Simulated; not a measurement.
# Habitual settings against a tight run: In₂Au₃ (P1, 5 atoms in the cell)

Self-consistent single point.

```
CELL_PARAMETERS angstrom
      4.63619     0.00000     0.00000
     -2.31810     4.01506     0.00000
      0.00000     0.00000     5.98906
ATOMIC_POSITIONS crystal
  In 0.33644 0.65567 0.17153
  In 0.66214 0.34082 0.81491
  Au 0.32493 0.67423 0.64011
  Au 0.67400 0.32893 0.34775
  Au 0.00249 0.00034 0.02570
```

Method of the run: LDA (PW92), PAW files made with PBE (plane waves).

Base settings: basis.ecutwfc = 420 eV; kpoints.mp_grid.grid = 7 7 5; hamiltonian.xc = lda; hamiltonian.pseudopotentials = {kind: paw} (the program's default PAW files); scf.occupations.method = gaussian; scf.occupations.width = 0.05 eV.

Tight run (finer mesh or higher cutoff; not a proven limit): basis.ecutwfc: 420 eV → 590 eV; kpoints.mp_grid.grid: 7 7 5 → 10 10 7; scf.convergence.dr2_threshold: default (1e-07 eV) → 1e-09 eV. It gave Fermi level (on the code's own zero) 13.35 eV; pressure -8.05 GPa; largest force (vector length) 0.380 eV/Å.

Quick runs, as changes from the base:
- A: the base itself
- B: basis.ecutwfc: 420 eV → 210 eV; kpoints.mp_grid.grid: 7 7 5 → 2 2 2; kpoints.mp_grid.shift: default → 0.5 0.5 0.5
- C: kpoints.mp_grid.grid: 7 7 5 → 4 4 4; scf.occupations.width: 0.05 eV → 0.136 eV
- D: basis.ecutwfc: 420 eV → 295 eV; kpoints.mp_grid.grid: 7 7 5 → 8 8 8; scf.occupations.method: gaussian → fermi_dirac; scf.occupations.width: 0.05 eV → 0.5 eV; kpoints.mp_grid.shift: default → 0.5 0.5 0.5; scf.convergence.dr2_threshold: default (1e-07 eV) → 0.0001 eV
- E: basis.ecutwfc: 420 eV → 335 eV; kpoints.mp_grid.grid: 7 7 5 → 2 2 2; kpoints.mp_grid.shift: default → 0.5 0.5 0.5
- F: basis.ecutwfc: 420 eV → 250 eV; kpoints.mp_grid.grid: 7 7 5 → 6 6 6; scf.occupations.width: 0.05 eV → 0.2 eV

Energies are extrapolated to zero smearing width, which holds to low order in the width alone.

Dashes: time of B, C, E, F, under 30 s.

The count of work is k-points × plane waves × bands × iterations; it is no time. Core times come from one kind of shared machine and are given to one figure; runs under 30 s give none.

Pressures in the table are the program's without its Pulay estimate, at a fixed set of plane waves; the tight run's value above holds the estimate.

The starting cell comes from a database of computed structures (which also holds hypothetical and non-ambient phases and stackings), without a prior relaxation at this level. Its atoms were displaced at random from the sites of space group no. 164. In the base run, with a pressure of about -8 GPa the cell is away from its equilibrium volume at this level.

```
run  energy less tight (meV/atom)  pressure less tight (GPa)  largest miss in a force vector (eV/Å)  count of work / tight  core time / tight (rough)
---  ----------------------------  -------------------------  -------------------------------------  ---------------------  -------------------------
A                            -2.0                      -0.31                                  0.069                   0.20                        0.3
B                          4999.9                    -190.99                                  0.494                 0.0021                          –
C                            18.0                       0.08                                  0.322                  0.064                          –
D                            96.7                      -5.95                                  0.054                   0.18                        0.4
E                           112.1                       1.99                                  0.468                 0.0050                          –
F                           872.6                     -47.57                                  0.141                  0.079                          –
```

Among the runs at the tight run's level, the energy misses run from 2.0 to 4999.9 meV/atom.

Keys are those of the program.
